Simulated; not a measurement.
**O_i (8-fold void) in Li5AuO4 (C2/m): charge-transition levels and formation energies**

Aim: at which Fermi levels does O_i (8-fold void) in Li5AuO4 (C2/m) change its charge? The model is a cell of 80 host atoms with 1 O put in.

Program: an electronic-structure code. Level of theory: place-levels on HSE06 runs: charge-transition levels and formation energies with image-charge correction and potential alignment at the atomic sites. Results are calculated unless marked as measured.

In doubt: the hybrid run may have settled on a false gap or state (in some of the runs), so the values of those runs are not to be relied on.

## Step 1: Set-up

The cell holds 81 atoms: 40 Li, 8 Au and 33 O. Cell: a = 9.403 Å, b = 9.404 Å, c = 9.396 Å, α = 90.0°, β = 102.9°, γ = 90.0°. It derives from Li5AuO4 (space group C2/m). Nearest the centre at fractional (0.712, 0.000, 0.462): O81 at 0.00 Å, Li66 at 2.09 Å, Li64 at 2.09 Å, Li69 at 2.10 Å, Au52 at 2.10 Å, O56 at 2.33 Å, O60 at 2.33 Å, O73 at 2.33 Å.

Coordinates:

```xyz
81
Lattice="9.4027 0.0000 -0.0255 0.0000 9.4041 0.0000 -2.0756 0.0000 9.1636" Properties=species:S:1:pos:R:3 pbc="T T T"
Li   -0.5189    7.4521    2.2909
Li    1.8318    2.7501    2.2845
Li    0.0000    2.6571    0.0000
Li    2.3507    7.3591   -0.0064
Li    0.0000    6.7470    0.0000
Li    2.3507    2.0449   -0.0064
Li   -0.5189    1.9519    2.2909
Li    1.8318    6.6540    2.2845
Li    0.0000    0.0000    0.0000
Li    2.3507    4.7020   -0.0064
Au   -0.5189    4.7020    2.2909
Au    1.8318    0.0000    2.2845
O     0.9429    8.0179    1.1430
O     3.2936    3.3159    1.1366
O     0.3699    3.3159    3.4324
O     2.7206    8.0179    3.4260
O     0.9429    1.3861    1.1430
O     3.2936    6.0882    1.1366
O     0.3699    6.0882    3.4324
O     2.7206    1.3861    3.4260
Li   -1.5567    7.4521    6.8727
Li    0.7940    2.7501    6.8663
Li   -1.0378    2.6571    4.5818
Li    1.3129    7.3591    4.5754
Li   -1.0378    6.7470    4.5818
Li    1.3129    2.0449    4.5754
Li   -1.5567    1.9519    6.8727
Li    0.7940    6.6540    6.8663
Li   -1.0378    0.0000    4.5818
Li    1.3129    4.7020    4.5754
Au   -1.5567    4.7020    6.8727
Au    0.7940    0.0000    6.8663
O    -0.0949    8.0179    5.7248
O     2.2558    3.3159    5.7184
O    -0.6679    3.3159    8.0142
O     1.6828    8.0179    8.0078
O    -0.0949    1.3861    5.7248
O     2.2558    6.0882    5.7184
O    -0.6679    6.0882    8.0142
O     1.6828    1.3861    8.0078
Li    4.1824    7.4521    2.2782
Li    6.5331    2.7501    2.2718
Li    4.7013    2.6571   -0.0127
Li    7.0520    7.3591   -0.0191
Li    4.7013    6.7470   -0.0127
Li    7.0520    2.0449   -0.0191
Li    4.1824    1.9519    2.2782
Li    6.5331    6.6540    2.2718
Li    4.7013    0.0000   -0.0127
Li    7.0520    4.7020   -0.0191
Au    4.1824    4.7020    2.2782
Au    6.5331    0.0000    2.2718
O     5.6443    8.0179    1.1303
O     7.9950    3.3159    1.1239
O     5.0713    3.3159    3.4197
O     7.4219    8.0179    3.4133
O     5.6443    1.3861    1.1303
O     7.9950    6.0882    1.1239
O     5.0713    6.0882    3.4197
O     7.4219    1.3861    3.4133
Li    3.1446    7.4521    6.8599
Li    5.4953    2.7501    6.8536
Li    3.6635    2.6571    4.5691
Li    6.0142    7.3591    4.5627
Li    3.6635    6.7470    4.5691
Li    6.0142    2.0449    4.5627
Li    3.1446    1.9519    6.8599
Li    5.4953    6.6540    6.8536
Li    3.6635    0.0000    4.5691
Li    6.0142    4.7020    4.5627
Au    3.1446    4.7020    6.8599
Au    5.4953    0.0000    6.8536
O     4.6065    8.0179    5.7121
O     6.9572    3.3159    5.7057
O     4.0334    3.3159    8.0015
O     6.3841    8.0179    7.9951
O     4.6065    1.3861    5.7121
O     6.9572    6.0882    5.7057
O     4.0334    6.0882    8.0015
O     6.3841    1.3861    7.9951
O     5.7348    0.0000    4.2162
```

Known beforehand: the electronic dielectric constant, principal values (3.02, 4.18, 4.33), and the static one, principal values (5.41, 8.74, 10.09), from a response run on this crystal (DFPT, PBEsol) at that run's own cell.

The cell's shortest repeat is 9.4 Å.

## Step 2: Charge states

Levels follow from differences of total energies between charge states, each relaxed by itself.

Random displacements of about 0.05 Å break the site symmetry at the start, so that the relaxation can reach a distorted minimum if there is one. Forces are taken at one point at (¼, ¼, ¼). The cell holds 2 electrons more than the neutral one, with a uniform background that keeps it neutral on the whole.

One of the inputs; charge, spin and start change from state to state.

Contents of qm2.relax/input.yaml:

```yaml
crystal:
  lattice:
    - [4.70134262, 0.0, -0.01274326]
    - [0.0, 9.40405317, 0.0]
    - [-1.03781253, 0.0, 4.58179354]
  atoms:
    - { symbol: Li, position: [0.0, 0.792435, 0.5] }
    - { symbol: Li, position: [0.5, 0.292435, 0.5] }
    - { symbol: Li, position: [0.0, 0.282546, 0.0] }
    - { symbol: Li, position: [0.5, 0.782546, 0.0] }
    - { symbol: Li, position: [0.0, 0.717454, 0.0] }
    - { symbol: Li, position: [0.5, 0.217454, 0.0] }
    - { symbol: Li, position: [0.0, 0.207565, 0.5] }
    - { symbol: Li, position: [0.5, 0.707565, 0.5] }
    - { symbol: Li, position: [0.0, 0.0, 0.0] }
    - { symbol: Li, position: [0.5, 0.5, 0.0] }
    - { symbol: Au, position: [0.0, 0.5, 0.5] }
    - { symbol: Au, position: [0.5, 0.0, 0.5] }
    - { symbol: O, position: [0.255797, 0.852602, 0.250181] }
    - { symbol: O, position: [0.755797, 0.352602, 0.250181] }
    - { symbol: O, position: [0.244203, 0.352602, 0.749819] }
    - { symbol: O, position: [0.744203, 0.852602, 0.749819] }
    - { symbol: O, position: [0.255797, 0.147398, 0.250181] }
    - { symbol: O, position: [0.755797, 0.647398, 0.250181] }
    - { symbol: O, position: [0.244203, 0.647398, 0.749819] }
    - { symbol: O, position: [0.744203, 0.147398, 0.749819] }
  supercell: [2, 1, 2]
  defects:
    - { interstitial: { symbol: O, position: [0.711916, 0.0, 0.462084] } }
total_charge: -2
basis:
  ecutwfc: 420
  xc_grid: 2
hamiltonian:
  xc: pbesol
kpoints:
  mp_grid: { grid: [1, 1, 1], shift: [0.25, 0.25, 0.25] }
scf:
  occupations: { method: fixed }
  max_iter: 100
output:
  forces: true
  charged_corrections:
    epsilon: [[3.54, 0.0, 0.64], [0.0, 4.18, 0.0], [0.64, 0.0, 3.81]]
    static_epsilon: [[7.29, 0.0, 2.29], [0.0, 8.74, 0.0], [2.29, 0.0, 8.21]]
    defect_position: [0.711916, 0.0, 0.462084]
relax:
  f_tol: 0.02
  max_steps: 60
  random_displacement: { amplitude: 0.05, seed: 2053 }
checkpoint:
  write: "../qm2.relax.run"
  compress: false
  write_wavefunctions: true
  write_every: 100000
```

Run with:

```
$ dft run input.yaml --threads 5 --pin off --max-ram 56524MiB --backend cuda --events-out ev --progress --plain --runs-dir out
```

Exact exchange opens the gap and lessens the self-interaction that spreads bound carriers; this run is a single point that starts from the saved hybrid relaxation.

The run of this state that the levels use, under HSE06:

Contents of qm2.hybq/input.yaml:

```yaml
crystal:
  checkpoint: "../qm2.hrelax.run"
  host: checkpoint
total_charge: -2
basis:
  ecutwfc: 420
  xc_grid: 2
hamiltonian:
  xc: hse06
kpoints:
  mp_grid: { grid: [1, 1, 1], shift: [0.25, 0.25, 0.25] }
scf:
  occupations: { method: fixed }
  max_iter: 100
output:
  forces: true
  charged_corrections:
    epsilon: [[3.54, 0.0, 0.64], [0.0, 4.18, 0.0], [0.64, 0.0, 3.81]]
    static_epsilon: [[7.29, 0.0, 2.29], [0.0, 8.74, 0.0], [2.29, 0.0, 8.21]]
    defect_position: [0.711916, 0.0, 0.462084]
  eigenvalues: true
  eigenstates: { localisation: true }
  populations: true
checkpoint:
  read: "../qm2.hrelax.run"
  write: "../qm2.hybq.run"
  compress: false
  write_wavefunctions: false
  write_every: 100000
```

Relaxations under PBEsol at one point at (¼, ¼, ¼); times on 1 × NVIDIA H100 80GB HBM3 with 5 threads of AMD EPYC 7R13 (Zen 3), shared host:

| charge | moment (μB) | occupations | outcome | steps | largest displacement against the far atoms (Å) | time |
| --- | --- | --- | --- | --- | --- | --- |
| −2 | 0 | fixed | converged | 10 | 1.15 | 12 s |
| −2 | 2 | fixed | converged | 13 | 1.13 | 20 s |
| −1 | 1 | fixed | converged | 9 | 1.15 | 13 s |
| 0 | 0 | fixed | converged | 13 | 0.64 | 14 s |
| 0 | 2 | fixed | converged | 6 | 0.38 | 8.3 s |
| +1 | 1 | fixed | converged | 11 | 0.74 | 20 s |

Relaxations under HSE06 at the zone centre alone; times on 1 × NVIDIA H100 80GB HBM3 with 5 threads of AMD EPYC 7R13 (Zen 3), shared host:

| charge | moment (μB) | occupations | outcome | steps | largest displacement against the far atoms (Å) | time |
| --- | --- | --- | --- | --- | --- | --- |
| −2 | 0 | fixed | converged | 4 | 1.15 | 19 s |
| −2 | 2 | fixed | converged | 4 | 1.13 | 26 s |
| −1 | 1 | fixed | converged | 4 | 1.16 | 30 s |
| 0 | 0 | fixed | converged | 18 | 1.25 | 72 s |
| 0 | 2 | fixed | converged | 7 | 0.40 | 39 s |
| +1 | 1 | fixed | converged | 20 | 1.20 | 2.3 min |

Single points under HSE06 at one point at (¼, ¼, ¼); times on 1 × NVIDIA H100 80GB HBM3 with 5 threads of AMD EPYC 7R13 (Zen 3), shared host:

| charge | moment (μB) | occupations | outcome | time |
| --- | --- | --- | --- | --- |
| −2 | 0 | fixed | converged | 9.2 s |
| −2 | 2 | fixed | converged | 33 s |
| −1 | 1 | fixed | converged | 32 s |
| 0 | 0 | fixed | converged | 9.2 s |
| 0 | 2 | fixed | converged | 33 s |
| +1 | 1 | fixed | converged | 36 s |

Distances (Å) from O81 to the nearest atoms after relaxation with HSE06:

| charge | moment (μB) | 1. | 2. | 3. | 4. | 5. | 6. |
| --- | --- | --- | --- | --- | --- | --- | --- |
| −2 | 0 | Li 1.76 | Li 1.87 | Li 1.87 | Li 1.89 | Li 1.89 | Au 2.30 |
| −2 | 2 | Li 1.85 | Li 2.01 | Li 2.01 | Li 2.06 | Li 2.06 | Au 2.12 |
| −1 | 1 | Li 1.88 | Li 2.05 | Li 2.05 | Li 2.06 | Li 2.06 | Au 2.15 |
| 0 | 0 | O 1.45 | Li 1.77 | Li 1.83 | Li 2.07 | Li 2.58 | Au 2.68 |
| 0 | 2 | Li 1.85 | Li 2.11 | Li 2.11 | O 2.24 | O 2.24 | Au 2.43 |
| +1 | 1 | Li 1.89 | Li 1.94 | Au 1.98 | Li 2.04 | O 2.44 | O 2.49 |

## Step 3: place-levels, HSE06

A charged cell interacts with its images and the background, and its potential has another zero than the host's. place-levels removes the first by a point-charge model, screened by the static dielectric constant since the ions have relaxed around the charge, and the second by comparing potentials at atoms far from the defect.

The host is a run of the defect-free crystal in the same cutoffs, grids and k-points, so that basis and sampling errors cancel in part in the differences. The host is run in a cell of 20 atoms on a matching mesh. Its band edges are searched through the zone by a band path, so the gap is smaller than, or equal to, that on the mesh. Chemical potentials are energies per atom of O (O2 molecule), run with the same functional and cutoff.

Contents of levels.hybq.yaml:

```yaml
host:
  run: host.hybq.run
states: [qm2.hybq.run, qm2_M2.hybq.run, qm1_M1.hybq.run, q0.hybq.run, q0_M2.hybq.run, qp1_M1.hybq.run]
geometry_from:
  qm2.hybq.run: qm2.hrelax.run
  qm2_M2.hybq.run: qm2_M2.hrelax.run
  qm1_M1.hybq.run: qm1_M1.hrelax.run
  q0.hybq.run: q0.hrelax.run
  q0_M2.hybq.run: q0_M2.hrelax.run
  qp1_M1.hybq.run: qp1_M1.hrelax.run
  host.hybq.run: host.hrelax.run
chemical_potentials:
  O:
    energy: -564.676429
    dataset: "<sha256 of the dataset>"
```

Run with:

```
$ dft place-levels levels.hybq.yaml -- --threads 5 --pin off --max-ram 56524MiB
```

Numbers of over 12 decimals in the logs are rounded to 6 here.

Output:

```text
[... repeated set-up lines and file paths are left out, and long positions are rounded to six places ...]
(+1/0) 1.055 eV beneath the valence edge, in the valence band
(0/-1) 1.940 eV above the valence edge, 1.979 eV under the conduction edge
(-1/-2) 2.867 eV above the valence edge, 1.052 eV under the conduction edge
formation energy of charge +1: +2.587 eV with the Fermi level at the valence edge
formation energy of charge 0: +1.532 eV with the Fermi level at the valence edge
formation energy of charge -1: +3.472 eV with the Fermi level at the valence edge
formation energy of charge -2: +6.338 eV with the Fermi level at the valence edge
  edges by hse06, gap 3.919 eV; the host is sampled to repeats of 13.29 Å
  the defect's cells are sampled to repeats of 13.29 Å, like sampling
  charge +1: -132167.8873 eV with its correction of +0.345 eV, at epsilon [[7.29, 0, 2.29], [0, 8.74, 0], [2.29, 0, 8.21]], aligned at sites: +0.0623 eV, mean over 40 atomic sites at or beyond 4.70 Å from the defect at [0.7119, 0.0000, 0.4621], with -0.002362 [...]
  charge 0: +0.000 eV for its dipole among its images, +0.008 omitted
  charge -1: -132158.2984 eV with its correction of +0.103 eV, at epsilon [[7.29, 0, 2.29], [0, 8.74, 0], [2.29, 0, 8.21]], aligned at sites: +0.1798 eV, mean over 40 atomic sites at or beyond 4.70 Å from the defect at [0.7119, 0.0000, 0.4621], with +0.000000 [...]
  charge -2: -132151.0798 eV with its correction of +0.726 eV, at epsilon [[7.29, 0, 2.29], [0, 8.74, 0], [2.29, 0, 8.21]], aligned at sites: +0.2019 eV, mean over 40 atomic sites at or beyond 4.70 Å from the defect at [0.7119, 0.0000, 0.4621], with +0.000000 [...]
  charge 0: states[4] (q0_M2.hybq.run) stands 1.130 eV higher, with a moment of 2.00 μB against 0.00
  charge -2: states[1] (qm2_M2.hybq.run) stands 0.970 eV higher, with a moment of 2.00 μB against 0.00
  of the host: (host) hybrid's levels can ripple along a path where its exchange mesh is coarse, and an extremum then takes the crest, of which none of its warnings tells: converge the edges in the exchange mesh (kpoints.mp_grid)
  of states[5] (qp1_M1.hybq.run): how wide its charge is, is not read beside other atoms or cores, and a band state would take no correction. [...]
  of states[2] (qm1_M1.hybq.run): how wide its charge is, is not read beside other atoms or cores, and a band state would take no correction. [...]
  of states[0] (qm2.hybq.run): how wide its charge is, is not read beside other atoms or cores, and a band state would take no correction. [...]
  of states[4] (q0_M2.hybq.run): stability_check_not_made; of the run under geometry_from: stability_check_not_made
  of states[1] (qm2_M2.hybq.run): how wide its charge is, is not read beside other atoms or cores, and a band state would take no correction. [...]
```

The job ended after 0.38 s (5 threads of AMD EPYC 7R13 (Zen 3), shared host).

Levels between the charges placed, in eV above the valence top:

|  | gap (eV) | (+1/0) | (0/−1) | (−1/−2) |
| --- | --- | --- | --- | --- |
| HSE06 | 3.92 | -1.05 | 1.94 | 2.87 |

Corrections by state:

| charge | moment (μB) | image terms and alignment (eV) | band filling (eV) | ε used | over the lowest of its charge, as the program ranks them, band filling apart (eV) |
| --- | --- | --- | --- | --- | --- |
| +1 | 1.0 | 0.345 | - | principal values (5.41, 8.74, 10.09) | 0.000 |
| 0 | 0.0 | 0.000 | - | - | 0.000 |
| −1 | 1.0 | 0.103 | - | principal values (5.41, 8.74, 10.09) | 0.000 |
| −2 | 0.0 | 0.726 | - | principal values (5.41, 8.74, 10.09) | 0.000 |
| 0 | 2.0 | 0.000 | - | - | 1.130 |
| −2 | 2.0 | 0.712 | - | principal values (5.41, 8.74, 10.09) | 0.970 |

From the program's caveats on the states, each cut to its opening words:

- charge +1 (1 μB), −1 (1 μB), −2, −2 (2 μB): how wide its charge is, is not read beside other atoms or cores, and a band state would take no correction
- charge +1 (1 μB): its displacements don't fall off away from the defect: farther atoms stand 0.044 Å off the host's places
- charge +1 (1 μB), −1 (1 μB), 0 (2 μB), −2 (2 μB): flagged: stability check not made
- charge −1 (1 μB): its alignment with the host at atomic sites is doubtful: the mean over the far sites moves by +0.0550 eV from their farther parts to their nearer, more than [...]
- charge −1 (1 μB): its displacements don't fall off away from the defect: farther atoms stand 0.017 Å off the host's places
- charge −2: its alignment with the host at atomic sites is doubtful: the mean over the far sites moves by +0.0946 eV from their farther parts to their nearer, more than [...]
- charge −2: its displacements don't fall off away from the defect: farther atoms stand 0.022 Å off the host's places
- charge −2 (2 μB): its alignment with the host at atomic sites is doubtful: the mean over the far sites moves by +0.1176 eV from their farther parts to their nearer, more than [...]
- charge −2 (2 μB): the far atoms show a dipole or second moment of the defect's charge, for which the correction takes or leaves out 0.08 eV: further moments aren't read, and the [...]
- charge −2 (2 μB): its displacements don't fall off away from the defect: farther atoms stand 0.03 Å off the host's places

Chemical potentials of the elements' reference phases, run alike. Formation energy by charge state (elemental references; gap 3.92 eV):

| charge | at valence top (eV) | at conduction bottom (eV) | correction included (eV) |
| --- | --- | --- | --- |
| +1 | 2.59 | 6.51 | 0.34 |
| 0 | 1.53 | 1.53 | 0.00 |
| −1 | 3.47 | -0.45 | 0.10 |
| −2 | 6.34 | -1.50 | 0.73 |

```tsv
Fermi level (eV)	lowest formation energy (eV)
0.00	1.53
0.36	1.53
0.71	1.53
1.07	1.53
1.42	1.53
1.78	1.53
2.14	1.33
2.49	0.98
2.85	0.62
3.21	-0.08
3.56	-0.79
3.92	-1.50
```

Transition levels lie at 1.94 eV (0/−1) and 2.87 eV (−1/−2) above the valence top. The formation energy turns negative for some Fermi levels (elemental references), which would push the Fermi level away from there.

## Step 4: Results

```
gap of the host                                                             : 3.92 eV (HSE06)
level (plus 1/0)                                                            : 1.05 eV below the valence top
level (0/minus 1)                                                           : 1.94 eV above the valence top
level (minus 1/minus 2)                                                     : 2.87 eV above the valence top
lowest of the charges placed, just above the valence top (0.02 eV)          : 0
lowest of the charges placed, just below the conduction bottom (0.02 eV)    : −2
lowest formation energy at mid-gap of the charges run, elemental references : 1.51 eV
```

Of the charges placed (−2, −1, 0 and +1), the lowest changes at 1.94 eV (0/−1) and 2.87 eV (−1/−2) above the valence top, in a gap of 3.92 eV. Charges below −2 were not placed, so these runs say nothing of levels that involve them. States placed: +1 at 1 μB; 0 at 0 μB and 2 μB; −1 at 1 μB; −2 at 0 μB and 2 μB. Other spin states or structures, where not listed, weren't placed. At charge −2, −1, 0 and +1 the atom put in ends up to 1.2 Å from its starting place, so the name tells the start alone and the levels can join different sites. The program doubts the alignment of potentials for at least one state, a sign that the cell is small. Limits: one k-point off the zone centre stands for the whole zone; where a gas molecule sets a chemical potential or the host's formation energy, its binding is uncorrected; spin–orbit coupling, which can matter with heavy atoms, is left out.

[Logs are printed without paths, hosts, clocks, repeated set-up lines and the standing remarks that a program may print on its own settings, such as how far it seeks lower states.]

[Hosts, paths, dates, database ids (printed as entryN), source tags and the programs' standing remarks are cut or masked in the printed files.]

[Where a table of states has a column of steps, it counts the stored structures, which are thinned; the runs took as many ionic steps or more.]

[A defect's name tells the site on which it was built; relaxed atoms can leave that site.]

[For some hosts the program warned that the k-mesh of the response run may be too coarse for force constants and the static dielectric constant; such warnings are not shown here.]
